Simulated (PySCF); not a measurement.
Donors bound to Ga(H)3. Gas-phase values, no solvent. One relaxed conformer stands for each flexible species; it need not be the lowest. Strings in code marks are SMILES.

Quantity: electronic binding energy of the ligand (relaxed singlet parts, no counterpoise or zero-point term), in eV.

A: O(CH3)2: [Ga(H)3(O(CH3)2)]
B: NH3: [Ga(H)3(NH3)]
C: N(CH3)3: [Ga(H)3(N(CH3)3)]

**Question.** Order them by electronic binding energy of the ligand (relaxed singlet parts, no counterpoise or zero-point term) (lowest first) at the level PBE0-D3(BJ)/def2-TZVP // PBE0-D3(BJ)/def2-SVP (PySCF).

**Answer.** A (0.76 eV), B (1.08 eV), C (1.23 eV)
